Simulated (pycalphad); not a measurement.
Source of the numbers: pycalphad with the COST 507 light-alloy database (1999); pressure 1 atm. These are 1990s assessments: newer ones move some temperatures and phases. Kinetics are ignored, which matters at the lower temperatures.

Molar enthalpy of Al-15.38Zr (wt.%) in equilibrium (SER reference):

```
T (K)  H (kJ/mol)          phases
-----  ----------  --------------
1850        52.68          liquid
1775        50.27          liquid
1700        47.86          liquid
1650        46.26          liquid
1625        45.45          liquid
1550        41.18  liquid + AL3ZR
1475        37.63  liquid + AL3ZR
1400        34.50  liquid + AL3ZR
1325        31.63  liquid + AL3ZR
1250        28.93  liquid + AL3ZR
1175        26.35  liquid + AL3ZR
1100        23.84  liquid + AL3ZR
1025        21.38  liquid + AL3ZR
950         18.95  liquid + AL3ZR
925          9.61     fcc + AL3ZR
900          8.77     fcc + AL3ZR
875          7.95     fcc + AL3ZR
800          5.57     fcc + AL3ZR
725          3.30     fcc + AL3ZR
650          1.11     fcc + AL3ZR
575         -1.02     fcc + AL3ZR
500         -3.08     fcc + AL3ZR
```

Cooling from 1625 K to 925 K, across the freezing range, releases 35.8 kJ/mol, or 1180 J/g. The slope is 32 J/(mol K) in the liquid and 34 J/(mol K) just below the solidus, where it includes any heat of precipitation. Liquidus 1624 K, solidus 934 K. Changes were sought between steps of 25 K, so a narrower field can be missed.

Database names, with the compositions (at.%) that they take in these runs: AL3ZR: Al 75 Zr 25.
